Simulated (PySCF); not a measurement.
Gas-phase reaction: 3 CH₃OH + 4 C₃H₆ (cyclic) → 3 C₄H₁₀ (isobutane) + 3 HCHO (formaldehyde)

Computed with PySCF (xtb for GFN2) and rigid-rotor harmonic-oscillator thermochemistry at 1 bar. 'Table' is the NASA 1993 thermochemical table (part measured, part estimated). † marks an energy on the PBE0/def2-TZVP geometry and frequencies; other levels use their own. MP2 freezes the core. 6-31G* has spherical d functions here. All species are closed-shell singlets. B3LYP is the form with VWN-RPA correlation. MP2 isn't extrapolated to the basis-set limit; its ΔH°(298 K) is -399.2 kJ in def2-SVP and -335.0 kJ in def2-TZVPP. The harmonic model lacks anharmonicity and excited electronic states, which grow with temperature; levels with a mode under 35 cm⁻¹ are left out. Internal rotation in CH₃OH, C₄H₁₀ (isobutane) is treated as a harmonic vibration of one conformer, which makes the entropy rough.

ΔH° and ΔS° at 298 K: table -341 kJ, -127 J/K; B3LYP/6-31G* -409 kJ, -127 J/K; GFN2-xTB -155 kJ, -117 J/K; HF/def2-TZVP† -365 kJ, -128 J/K; M06-2X/def2-TZVP† -280 kJ, -128 J/K; MP2/def2-TZVPP† -335 kJ, -128 J/K.

Q: With the heat capacities included, give log10 K at 600, 1200, 1400, 1600, 1800 K for each.

A: 
| T (K) | table | B3LYP/6-31G* | GFN2-xTB | HF/def2-TZVP† | M06-2X/def2-TZVP† | MP2/def2-TZVPP† |
|---|---|---|---|---|---|---|
| 600 | 23.4 | 29.2 | 7.6 | 25.3 | 17.9 | 22.7 |
| 1200 | 9.1 | 11.7 | 1.2 | 9.8 | 6.1 | 8.5 |
| 1400 | 7.1 | 9.2 | 0.3 | 7.6 | 4.4 | 6.5 |
| 1600 | 5.6 | 7.4 | -0.3 | 6.0 | 3.2 | 5.0 |
| 1800 | 4.5 | 6.0 | -0.8 | 4.7 | 2.3 | 3.9 |
Ten kJ in ΔG° is worth 0.87 decades in K at 600 K and 0.29 at 1800 K. Holding ΔH° and ΔS° at their 298 K values would give 3.3 (table), 5.2 (B3LYP/6-31G*), -1.6 (GFN2-xTB) at 1800 K.
